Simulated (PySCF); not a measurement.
Gas-phase reaction: 3 SiH4 + C3H3 (propargyl) ⇌ 3 CH3SiH2

Method: PySCF energies plus ideal-gas RRHO corrections (1 bar). † marks an energy on the PBE0/def2-TZVP geometry and frequencies; other levels use their own. CCSD(T) freezes the core. 6-31G* has spherical d functions here. Open shells (unrestricted): C3H3 (propargyl) (multiplicity 2), CH3SiH2 (multiplicity 2); the rest are closed-shell singlets. B3LYP is the form with VWN-RPA correlation. CH3SiH2: computed as isolated molecules; such fragments, hydroxides, amides, oligomers or adducts are transient or little studied in the gas. CCSD(T) isn't extrapolated to the basis-set limit; its ΔH°(298 K) is -7.4 kJ in def2-SVP and -16.7 kJ in def2-TZVPP. The harmonic model lacks anharmonicity and excited electronic states, which grow with temperature; levels with a mode under 35 cm⁻¹ are left out. Internal rotation in CH3SiH2 is treated as a harmonic vibration of one conformer, which makes the entropy rough. Warning, large T1 diagnostic: C3H3 (propargyl) (CCSD(T)/def2-SVP†). Warning, spin contamination: C3H3 (propargyl) (CCSD(T)/def2-SVP†, HF/6-31G*).

ΔH° and ΔS° at 298 K: B3LYP/6-31G* -16 kJ, -65 J/K; B3LYP/def2-TZVP† 6 kJ, -64 J/K; CCSD(T)/def2-SVP† -7 kJ, -64 J/K; HF/6-31G* -25 kJ, -67 J/K; M06-2X/def2-TZVP† -48 kJ, -64 J/K; PBE/def2-SVP -46 kJ, -64 J/K.

**Question.** With the heat capacities included, give log10 K (1 bar) at 1000, 1200, 1600, 1800, 2500 K from B3LYP/6-31G*, B3LYP/def2-TZVP†, CCSD(T)/def2-SVP†, HF/6-31G*, M06-2X/def2-TZVP†, PBE/def2-SVP.

**Answer.** 
```json
[
 {"T (K)": "1000", "B3LYP/6-31G*": "-2.6", "B3LYP/def2-TZVP†": "-3.7", "CCSD(T)/def2-SVP†": "-3.0", "HF/6-31G*": "-2.3", "M06-2X/def2-TZVP†": "-0.9", "PBE/def2-SVP": "-1.0"},
 {"T (K)": "1200", "B3LYP/6-31G*": "-2.8", "B3LYP/def2-TZVP†": "-3.6", "CCSD(T)/def2-SVP†": "-3.1", "HF/6-31G*": "-2.5", "M06-2X/def2-TZVP†": "-1.3", "PBE/def2-SVP": "-1.4"},
 {"T (K)": "1600", "B3LYP/6-31G*": "-2.9", "B3LYP/def2-TZVP†": "-3.6", "CCSD(T)/def2-SVP†": "-3.1", "HF/6-31G*": "-2.8", "M06-2X/def2-TZVP†": "-1.8", "PBE/def2-SVP": "-1.9"},
 {"T (K)": "1800", "B3LYP/6-31G*": "-3.0", "B3LYP/def2-TZVP†": "-3.5", "CCSD(T)/def2-SVP†": "-3.1", "HF/6-31G*": "-2.9", "M06-2X/def2-TZVP†": "-2.0", "PBE/def2-SVP": "-2.0"},
 {"T (K)": "2500", "B3LYP/6-31G*": "-3.1", "B3LYP/def2-TZVP†": "-3.4", "CCSD(T)/def2-SVP†": "-3.2", "HF/6-31G*": "-3.1", "M06-2X/def2-TZVP†": "-2.3", "PBE/def2-SVP": "-2.3"}
]
```
